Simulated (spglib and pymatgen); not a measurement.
Space group Pm-3m (No. 221); a = b = c = 5.264 Å, α = β = γ = 90.00°

| atom | site | symmetry | x | y | z |
|---|---|---|---|---|---|
| Cs | 1a | m-3m | 0.0000 | 0.0000 | 0.0000 |
| Cd | 1b | m-3m | 0.5000 | 0.5000 | 0.5000 |
| Cl | 3c | 4/mm.m | 0.0000 | 0.5000 | 0.5000 |

All Cd atoms are moved by 0.15 Å along [110], the rest is kept.

What space group results, and how do the sites split?

Orthorhombic, point group mm2 (order 4, from 48), Pearson symbol oS10. Sites in one of the equivalent settings:

Space group Amm2 (No. 38); a = 5.2644 Å, b = c = 7.4450 Å, α = β = γ = 90.00°

| atom | site | symmetry | x | y | z |
|---|---|---|---|---|---|
| Cs | 2a | mm2 | 0.0000 | 0.0000 | 0.0000 |
| Cd | 2b | mm2 | 0.5000 | 0.5000 | 0.0201 |
| Cl | 4e | m.. | 0.5000 | 0.2500 | 0.2500 |
| Cl | 2a | mm2 | 0.0000 | 0.0000 | 0.5000 |

The structure is the DFT-relaxed one (GGA, GGA+U or r2SCAN) of Materials Project entry mp-568544. (spglib and pymatgen; tolerance 0.01 Å.)
